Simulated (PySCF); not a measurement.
Gas-phase reaction: 2 B₂O₃ + 2 B = 3 B₂O₂

Energies from PySCF, thermal terms from the rigid-rotor harmonic-oscillator model, ideal gas at 1 bar. The comparison is the NASA 1993 polynomial table, which mixes measured and estimated data. † marks an energy on the PBE0/def2-TZVP geometry and frequencies. Open shells (unrestricted): B (multiplicity 2); the rest are closed-shell singlets. Spin-orbit splitting is ignored; it lowers the true energy and changes the entropy of B. The table's entry may be an old estimate for B₂O₃, B₂O₂ (not checked at source).

r2SCAN/def2-TZVP† gives ΔH°(298 K) = -859.7 kJ.

Question: What does HF/def2-TZVP† give, and where does the table lie?

Answer: HF/def2-TZVP†: -586.5 kJ. Table: -816.2 kJ.
